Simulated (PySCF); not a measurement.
Gas-phase reaction: 2 InCl + 3 Br2 ⇌ 2 InBr3 + Cl2

Energies from PySCF (xtb for GFN2), thermal terms from the rigid-rotor harmonic-oscillator model, ideal gas at 1 bar. † marks an energy on the PBE0/def2-TZVP geometry and frequencies; other levels use their own. All species are closed-shell singlets. B3LYP is the form with VWN-RPA correlation. In: scalar-relativistic def2 core potential, no spin-orbit coupling. Br: all electrons, no relativistic terms. The harmonic model lacks anharmonicity and excited electronic states, which grow with temperature; levels with a mode under 35 cm⁻¹ are left out. Soft modes under 120 cm⁻¹ make the harmonic entropy rough for InBr3.

| level | ΔE electronic, kJ | ΔH°(298 K), kJ | ΔS°(298 K), J/K | ΔG°(1200 K), kJ |
|---|---|---|---|---|
| B3LYP/def2-TZVP† | -394 | -388 | -259 | -88 |
| BLYP/def2-TZVP† | -339 | -333 | -259 | -34 |
| GFN2-xTB | -269 | -263 | -246 | 21 |
| HF/def2-TZVP† | -520 | -514 | -259 | -214 |
| M06-2X/def2-TZVP† | -514 | -508 | -259 | -209 |
ΔH° is lowest at HF/def2-TZVP† and highest at GFN2-xTB. No reference value is set beside these.
